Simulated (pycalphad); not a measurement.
Source of the numbers: pycalphad with the COST 507 light-alloy database (1999); pressure 1 atm. The data set is of 1999 and partly superseded. Diffusion is slow at the low end, where real alloys seldom reach equilibrium.

# Mg-2.18Al-0.45Li (at.%): equilibrium cooling sequence

```json
[
 {"T (K)": "909.6", "phases above": "liquid", "phases below": "hcp + liquid"},
 {"T (K)": "878.4", "phases above": "hcp + liquid", "phases below": "hcp"},
 {"T (K)": "454.9", "phases above": "hcp", "phases below": "ALLI + hcp"},
 {"T (K)": "437.5", "phases above": "ALLI + hcp", "phases below": "ALLI + ALMG_GAMMA + hcp"}
]
```

Changes were sought between steps of 25 K, so a narrower field can be missed.

Database names, with the compositions (at.%) that they take in these runs: ALLI: Al 51 Li 49; ALMG_GAMMA: Mg 59 Al 41.
